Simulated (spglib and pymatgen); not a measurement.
Space group P6₃/m (No. 176); a = 13.380 Å, b = 13.380 Å, c = 3.733 Å, α = 90.00°, β = 90.00°, γ = 120.00°

```json
[
 {"atom": "Ho", "site": "6h", "symmetry": "m..", "x": "0.1162", "y": "0.6019", "z": "0.2500"},
 {"atom": "Ho", "site": "6h", "symmetry": "m..", "x": "0.0550", "y": "0.2882", "z": "0.2500"},
 {"atom": "Se", "site": "6h", "symmetry": "m..", "x": "0.4873", "y": "0.2808", "z": "0.2500"},
 {"atom": "O", "site": "6h", "symmetry": "m..", "x": "0.4263", "y": "0.0142", "z": "0.2500"},
 {"atom": "F", "site": "6h", "symmetry": "m..", "x": "0.2050", "y": "0.1046", "z": "0.2500"},
 {"atom": "F", "site": "6h", "symmetry": "m..", "x": "0.2473", "y": "0.3139", "z": "0.2500"}
]
```

Task: Which tensor components does the point group allow?

Result: 
```
Property                                                                               Result
------------------------  -------------------------------------------------------------------
Point group                                                                               6/m
Centre of inversion                                                                       yes
Chiral (Sohncke) group                                                                     no
Spontaneous polarisation                                                            forbidden
Dielectric tensor                                       2 independent; non-zero ε11, ε22, ε33
Piezoelectric tensor                                                                 all zero
Elastic tensor            5 independent; non-zero C11, C12, C13, C22, C23, C33, C44, C55, C66
```

(Cartesian frame: a along x, b in the xy plane; Voigt indices.)

Structure: Materials Project mp-1195358, relaxed with DFT. By spglib and pymatgen, symprec 0.01 Å.
